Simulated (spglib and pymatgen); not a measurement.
MnS structure problem

```yaml
crystal:
  lattice:
    - [0.00000, 2.47347, 2.47347]
    - [2.47347, 0.00000, 2.47347]
    - [2.47347, 2.47347, 0.00000]
  atoms:
    - { symbol: Mn, position: [0.00000, 0.00000, 0.00000] }
    - { symbol: S, position: [0.75000, 0.75000, 0.75000] }
```

**Question.** Convert this structure to an XYZ file.

**Answer.** 
```xyz
2
Lattice="0.0000 2.4735 2.4735 2.4735 0.0000 2.4735 2.4735 2.4735 0.0000" Properties=species:S:1:pos:R:3 pbc="T T T"
Mn     0.0000     0.0000     0.0000
S      3.7102     3.7102     3.7102
```

Structure: Materials Project mp-1783, relaxed with DFT. Worked out with spglib and pymatgen to 0.01 Å.
